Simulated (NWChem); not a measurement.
Isomers of C$_{2}$H$_{8}$OSi, each optimised at PBE0/def2-SVP with NWChem, gas phase unless a solvent is named. Flexible species stand in one conformer each, which need not be the lowest.  Relative energies count from the lowest isomer at each level and are electronic, without zero-point energy, on those geometries.

A: CCO[SiH3]
B: OCC[SiH3]
C: C[C@@H](O)[SiH3]
D: COC[SiH3]

```json
[
 {"quantity": "relative energy, TPSSh/def2-TZVP (kcal/mol)", "A": "0.0", "B": "25.2", "C": "28.6", "D": "36.9"},
 {"quantity": "orbital gap (eV), PBE0/def2-SVP", "A": "8.76", "B": "8.77", "C": "8.11", "D": "8.09"},
 {"quantity": "highest harmonic frequency (cm⁻¹), PBE0/def2-SVP", "A": "3167", "B": "3878", "C": "3883", "D": "3159"},
 {"quantity": "SMD solvation free energy in water, PBE0/def2-SVP (kcal/mol)", "A": "0.5", "B": "-3.6", "C": "-2.8", "D": "0.0"}
]
```
